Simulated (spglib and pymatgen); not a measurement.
The cell below is in an arbitrary setting: basis, origin, orientation and order of atoms are not standard.

```xyz
17
Lattice="0.0000 7.7469 0.0000 3.8735 -11.6204 3.8735 7.7469 -7.7469 0.0000" Properties=species:S:1:pos:R:3 pbc="T T T"
Fe     3.9734    -5.9553     2.9739
Fe     7.8469   -13.7022     2.9739
Fe     7.8469    -9.8287     2.9739
Fe     3.9734    -9.8287     2.9739
P     10.9448   -11.7655     3.7675
P      5.9101   -12.9086     3.7494
P      4.7670    -5.1798     1.0372
P      7.0714    -7.8920     2.1803
P      7.0533    -2.8573     1.0372
P      9.7836    -6.7489     2.1984
P      4.7489    -7.8920     2.1803
P      4.7670    -2.8573     1.0372
P      7.0533    -5.1798     1.0372
P      5.9101   -10.6223     3.7494
P      9.7836    -9.0352     2.1984
P      8.6223   -11.7655     3.7675
Tb     2.0367    -4.0186     1.0372
```

**Question.** Find the space group, the conventional cell and the occupied Wyckoff positions.

**Answer.** Cubic, point group m-3, Pearson symbol cI34; the primitive cell holds 17 atoms. Sites, in one of the equivalent choices of origin:

Space group Im-3 (No. 204); a = b = c = 7.747 Å, α = β = γ = 90.00°

```tsv
atom	site	symmetry	x	y	z
Tb	2a	m-3.	0.0000	0.0000	0.0000
Fe	8c	.-3.	0.2500	0.2500	0.2500
P	24g	m..	0.0000	0.3524	0.1499
```

Structure: Materials Project mp-21041, relaxed with DFT. (spglib and pymatgen; tolerance 0.01 Å.)
